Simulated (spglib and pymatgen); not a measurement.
# SmInCu₄ in F-43m

Space group F-43m (No. 216); a = b = c = 7.2351 Å, α = β = γ = 90.00°

```csv
atom,site,symmetry,x,y,z
Sm,4d,-43m,0.7500,0.7500,0.7500
In,4a,-43m,0.0000,0.0000,0.0000
Cu,16e,.3m,0.3744,0.3744,0.3744
```

Decompose the zone-centre vibrations into irreducible representations and say which are IR or Raman active.

Point group -43m, 6 atoms in the primitive cell, 18 modes. Γ = A1 + E + T1 + 4T2. Acoustic: T2. IR active: 3T2. Raman active: A1 + E + 3T2. Silent: T1. (Labels as in phonopy's character tables, standard setting.)

The structure is the DFT-relaxed one (GGA, GGA+U or r2SCAN) of Materials Project entry mp-1206095. By spglib and pymatgen, symprec 0.01 Å.
